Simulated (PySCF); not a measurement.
Gas-phase reaction: Hg + Cl2 ⇌ HgCl2

Method: PySCF energies plus ideal-gas RRHO corrections (1 bar). † marks an energy on the PBE0/def2-TZVP geometry and frequencies; other levels use their own. All species are closed-shell singlets. B3LYP is the form with VWN-RPA correlation. Hg: scalar-relativistic def2 core potential, no spin-orbit coupling.

```
level               ΔH°(298 K), kJ
------------------  --------------
B3LYP/def2-TZVP†              -174
PBE/def2-SVP                  -177
PBE0/def2-QZVP†               -205
PBE0/def2-TZVP                   ?
r2SCAN/def2-TZVP†                ?
ωB97M-V/def2-TZVP†               ?
```

Complete the blanks.


- PBE0/def2-TZVP, ΔH°(298 K), kJ: -201
- r2SCAN/def2-TZVP†, ΔH°(298 K), kJ: -213
- ωB97M-V/def2-TZVP†, ΔH°(298 K), kJ: -217
